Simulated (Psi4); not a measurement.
C$_{4}$H$_{11}$O$_{2}$Sn, charge +1, singlet, at the geometry of the source list (all electrons, no relativity); HF/STO-3G (Psi4 1.11).

Input for Psi4:
```
memory 2 GB

molecule {
1 1
  Sn   -0.80250000    0.53970000    2.46330000
  C    -0.38160000   -0.62750000    0.29900000
  C     0.80960000   -0.06400000   -0.33900000
  C     0.94310000   -0.83300000   -1.70170000
  C     0.01920000   -0.31730000   -2.78640000
  H    -0.30200000   -1.65410000    0.65600000
  H    -1.33500000   -0.39060000   -0.17080000
  H     0.71340000    0.99970000   -0.56280000
  H     1.71760000   -0.24630000    0.23880000
  H     1.98000000   -0.68090000   -2.00820000
  H     0.79670000   -1.90270000   -1.54650000
  H     0.12930000    0.75570000   -2.91980000
  H    -1.02530000   -0.54360000   -2.59150000
  H     0.28520000   -0.79840000   -3.72580000
  O    -1.47020000    2.37980000    2.25180000
  H    -1.57660000    2.94000000    3.02960000
  O    -0.40020000    0.58030000    4.42450000
  H    -0.10070000   -0.13680000    4.98950000
}

set basis sto-3g
set scf_type pk

energy('scf')
print_variables()
```

It wrote (shortened):

```
   => Loading Basis Set <=

    Name: STO-3G
    Role: ORBITAL
    Keyword: BASIS

         ---------------------------------------------------------
                                   SCF
               by Justin Turney, Rob Parrish, Andy Simmonett
                          and Daniel G. A. Smith
                              RHF Reference
         ---------------------------------------------------------

  ==> Geometry <==

    Molecular point group: c1
    Full point group: C1

    Geometry (in Angstrom), charge = 1, multiplicity = 1:

       Center              X                  Y                   Z               Mass
    ------------   -----------------  -----------------  -----------------  -----------------
         SN          -0.289829890944     0.121243352237     0.836793995392   119.902201630000
         C            0.131070109056    -1.045956647763    -1.327506004608    12.000000000000
         C            1.322270109056    -0.482456647763    -1.965506004608    12.000000000000
         C            1.455770109056    -1.251456647763    -3.328206004608    12.000000000000
         C            0.531870109056    -0.735756647763    -4.412906004608    12.000000000000
         H            0.210670109056    -2.072556647763    -0.970506004608     1.007825032230
         H           -0.822329890944    -0.809056647763    -1.797306004608     1.007825032230
         H            1.226070109056     0.581243352237    -2.189306004608     1.007825032230
         H            2.230270109056    -0.664756647763    -1.387706004608     1.007825032230
         H            2.492670109056    -1.099356647763    -3.634706004608     1.007825032230
         H            1.309370109056    -2.321156647763    -3.173006004608     1.007825032230
         H            0.641970109056     0.337243352237    -4.546306004608     1.007825032230
         H           -0.512629890944    -0.962056647763    -4.218006004608     1.007825032230
         H            0.797870109056    -1.216856647763    -5.352306004608     1.007825032230
         O           -0.957529890944     1.961343352237     0.625293995392    15.994914619570
         H           -1.063929890944     2.521543352237     1.403093995392     1.007825032230
         O            0.112470109056     0.161843352237     2.797993995392    15.994914619570
         H            0.411970109056    -0.555256647763     3.362993995392     1.007825032230

  Running in c1 symmetry.

[...]

   @RHF iter SAD: -6259.19697750155592   -6.25920e+03   0.00000e+00
   @RHF iter   1: -6266.59848112636428   -7.40150e+00   7.29531e-03 DIIS/ADIIS
   @RHF iter   2: -6266.80197939708887   -2.03498e-01   2.59888e-03 DIIS/ADIIS
   @RHF iter   3: -6266.82503849812656   -2.30591e-02   5.38750e-04 DIIS/ADIIS
   @RHF iter   4: -6266.82747096141520   -2.43246e-03   1.86967e-04 DIIS/ADIIS
   @RHF iter   5: -6266.82792473203972   -4.53771e-04   8.32561e-05 DIIS
   @RHF iter   6: -6266.82802553859983   -1.00807e-04   3.45995e-05 DIIS
   @RHF iter   7: -6266.82804044637123   -1.49078e-05   7.19345e-06 DIIS
   @RHF iter   8: -6266.82804099039640   -5.44025e-07   2.77502e-06 DIIS
   @RHF iter   9: -6266.82804106795538   -7.75590e-08   4.65680e-07 DIIS
  Energy and wave function converged.

  ==> Post-Iterations <==

    Orbital Energies [Eh]
    ---------------------

    Doubly Occupied:

[...]
    Virtual:

[...]
    Final Occupation by Irrep:
              A
    DOCC [    50 ]
    NA   [    50 ]
    NB   [    50 ]

  @RHF Final Energy: -6266.82804106795538

   => Energetics <=

    Nuclear Repulsion Energy =            675.0804980598971952
    One-Electron Energy =               -9988.2344846179148590
    Two-Electron Energy =                3046.3259454900630772
    Total Energy =                      -6266.8280410679544730

Computation Completed

Properties will be evaluated at   0.000000,   0.000000,   0.000000 [a0]

Properties computed using the SCF density matrix

 Multipole Moments:

 ------------------------------------------------------------------------------------
     Multipole            Electronic (a.u.)      Nuclear  (a.u.)        Total (a.u.)
 ------------------------------------------------------------------------------------

 L = 1.  Multiply by 2.5417464519 to convert [e a0] to [Debye]
 Dipole X            :        -11.9014415           11.9352854            0.0338439
 Dipole Y            :          7.0706363           -8.1392799           -1.0686436
 Dipole Z            :         37.4171380          -36.8152786            0.6018593
 Magnitude           :                                                    1.2269390

 ------------------------------------------------------------------------------------

  Variable Map:
  ----------------------------------------------------------------------------
[...]
  Array Variable Map:
  ----------------------------------------------------------------------------
[...]
[...]
```
